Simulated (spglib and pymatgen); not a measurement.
## Gd3NbO7 structure problem

This cell was written in a non-standard basis with a shifted origin.

```
Gd3NbO7
1.0
   -2.20104    -9.46642     2.32303
    2.69964    -3.30979    -4.95556
    3.23250     7.98436     5.06509
Gd Nb O
6 2 14
Cartesian
  4.08708   3.42130   1.20968
  3.79659   0.68017  -1.13877
  1.18806   0.98768   1.63514
  1.22605  -8.00985  -2.25066
  1.69195  -2.60772   2.41022
  1.10178  -2.00521  -1.02877
  1.67233   0.29186   5.10387
  1.40177  -5.34929   0.06399
 -0.82231  -9.19500   1.02017
  3.50329  -1.60865  -1.07389
  4.77536   5.58527   1.80214
 -0.45413  -6.13985   4.09488
  2.54095  -6.54542   1.29117
  0.56216  -1.25487   1.01821
  2.11254  -0.50178   3.25703
  3.99924  -2.04009   1.78231
  0.69106  -4.76881   1.90583
  2.30246  -5.91110  -1.56027
  0.35680  -7.07019  -0.11968
  3.46585   1.16100   1.09745
  3.36845   3.72152   4.13794
  2.45087  -3.63432   0.27721
```

Question: Reduce this cell to its standard setting and name the space group.

Answer: Orthorhombic, point group 222, Pearson symbol oS44; the primitive cell holds 22 atoms. Sites, in one of the equivalent choices of origin:

Space group C222₁ (No. 20); a = 7.6056 Å, b = 10.6469 Å, c = 7.5534 Å, α = β = γ = 90.00°

```csv
atom,site,symmetry,x,y,z
Gd,8c,1,0.2674,0.2683,0.2407
Gd,4a,2..,0.4675,0.0000,0.0000
Nb,4a,2..,0.9980,0.0000,0.0000
O,4b,.2.,0.0000,0.0678,0.7500
O,4b,.2.,0.0000,0.6385,0.2500
O,8c,1,0.1790,0.1274,0.4555
O,4b,.2.,0.0000,0.3712,0.2500
O,8c,1,0.2057,0.1228,0.0228
```

Structure: Materials Project mp-780255, relaxed with DFT. Analysis: spglib and pymatgen, 0.01 Å.
